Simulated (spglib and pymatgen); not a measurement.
Simulated powder pattern, Co Kα, λ = 1.79026 Å (kinematic, ideal powder, no thermal factors, no anomalous dispersion; the 14 strongest lines at most, above 1 %, up to 2θ = 90°):

```json
[
 {"2θ (°)": "29.60", "I/Imax (%)": "100"},
 {"2θ (°)": "29.94", "I/Imax (%)": "24"},
 {"2θ (°)": "29.98", "I/Imax (%)": "24"},
 {"2θ (°)": "41.81", "I/Imax (%)": "10"},
 {"2θ (°)": "42.88", "I/Imax (%)": "19"},
 {"2θ (°)": "52.27", "I/Imax (%)": "11"},
 {"2θ (°)": "52.30", "I/Imax (%)": "11"},
 {"2θ (°)": "52.94", "I/Imax (%)": "20"},
 {"2θ (°)": "53.00", "I/Imax (%)": "20"},
 {"2θ (°)": "61.44", "I/Imax (%)": "13"},
 {"2θ (°)": "68.89", "I/Imax (%)": "9.4"},
 {"2θ (°)": "70.43", "I/Imax (%)": "8.8"},
 {"2θ (°)": "84.64", "I/Imax (%)": "5.6"},
 {"2θ (°)": "84.69", "I/Imax (%)": "5.6"}
]
```

**Question.** Pick the candidate that matches the pattern.
A. BaP2, P2₁/c (No. 14), a = 6.4433 Å, b = 12.3067 Å, c = 7.7644 Å, α = γ = 90.00°, β = 126.64°
B. BaSr, Cmmm (No. 65), a = 5.0172 Å, b = 6.9314 Å, c = 6.9208 Å, α = β = γ = 90.00°
C. SrSi, Immm (No. 71), a = 4.8189 Å, b = 12.9665 Å, c = 18.0151 Å, α = β = γ = 90.00°
D. SrI2, Pbca (No. 61), a = 7.9938 Å, b = 15.4935 Å, c = 8.2903 Å, α = β = γ = 90.00°

**Answer.** B, BaSr, Cmmm (No. 65), a = 5.0172 Å, b = 6.9314 Å, c = 6.9208 Å, α = β = γ = 90.00°

Other candidates: BaP2, DFT-relaxed, Materials Project mp-1105095; SrSi, DFT-relaxed, Materials Project mp-570777; SrI2, DFT-relaxed, Materials Project mp-23181.

Structure: Materials Project mp-1227725, relaxed with DFT. By spglib and pymatgen, symprec 0.01 Å.
